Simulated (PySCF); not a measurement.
Gas-phase reaction: 3 Si(CH3)4 + 2 C3H6 (propylene) + 3 HCl = 3 (CH3)3SiCl + 3 C3H8

Method: PySCF energies plus ideal-gas RRHO corrections (1 bar). † marks an energy on the PBE0/def2-TZVP geometry and frequencies; other levels use their own. MP2 and CCSD(T) freeze the core. 6-31G* has spherical d functions here. All species are closed-shell singlets. B3LYP is the form with VWN-RPA correlation. MP2 isn't extrapolated to the basis-set limit. CCSD(T) isn't extrapolated to the basis-set limit.

| level | ΔH°(298 K), kJ |
|---|---|
| B3LYP/6-31G* | [?] |
| B3LYP/def2-TZVP† | [?] |
| BLYP/def2-TZVP† | [?] |
| CCSD(T)/def2-SVP† | -482 |
| MP2/def2-SVP† | -512 |
| MP2/def2-TZVPP† | -496 |

Question: Some entries are withheld; supply them.

Answer: 
- B3LYP/6-31G*, ΔH°(298 K), kJ: -533
- B3LYP/def2-TZVP†, ΔH°(298 K), kJ: -454
- BLYP/def2-TZVP†, ΔH°(298 K), kJ: -418
